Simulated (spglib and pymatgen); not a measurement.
This cell was written in a non-standard basis with a shifted origin.

```
CELL_PARAMETERS angstrom
      0.00000     0.00000     6.18450
     -4.72875     2.73015     0.00000
     -1.57625    -2.73015     6.18450
ATOMIC_POSITIONS crystal
  P  0.53395 0.16681 0.01435
  P  0.53395 0.00014 0.51435
  P  0.03395 0.50014 0.01435
  P  0.03395 0.66681 0.51435
  V  0.78395 0.83348 0.01435
  V  0.28395 0.33348 0.51435
  V  0.78395 0.33348 0.51435
  V  0.28395 0.83348 0.01435
```

Problem. Reduce this cell to its standard setting and name the space group.

Solution. Hexagonal, point group 6/mmm, Pearson symbol hP4, NiAs type structure; the primitive cell holds 4 atoms. Sites, in one of the equivalent choices of origin:

Space group P6₃/mmc (No. 194); a = b = 3.152 Å, c = 6.184 Å, α = β = 90.00°, γ = 120.00°

```csv
atom,site,symmetry,x,y,z
V,2a,-3m.,0.0000,0.0000,0.0000
P,2c,-6m2,0.3333,0.6667,0.2500
```

The structure is the DFT-relaxed one (GGA, GGA+U or r2SCAN) of Materials Project entry mp-1114. Worked out with spglib and pymatgen to 0.01 Å.
